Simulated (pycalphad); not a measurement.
**Effect of Sn content in Zn-Sn**

Source of the numbers: pycalphad with the COST 507 light-alloy database (1999); pressure 1 atm. The database dates from 1999; later assessments differ in places, in temperatures and in the compounds included. Phase fractions are per mole of atoms.

```
alloy              liquidus (°C)  first solid  solidus (°C)           phases at 27 °C
-----------------  -------------  -----------  ------------  ------------------------
Zn-23.79Sn (wt.%)            378       HCP_ZN           199  HCP_ZN 0.85, BCT_A5 0.15
Zn-43Sn (wt.%)                 …       HCP_ZN           199                         …
Zn-58.81Sn (wt.%)            347       HCP_ZN           199  HCP_ZN 0.56, BCT_A5 0.44
Zn-72.07Sn (wt.%)            312       HCP_ZN           199  BCT_A5 0.59, HCP_ZN 0.41
```

Problem. What belongs in the gaps?

Solution. 
- Zn-43Sn (wt.%), liquidus (°C): 365
- Zn-43Sn (wt.%), phases at 27 °C: HCP_ZN 0.71, BCT_A5 0.29

HCP_ZN is hcp (Zn); BCT_A5 is bct (Sn).
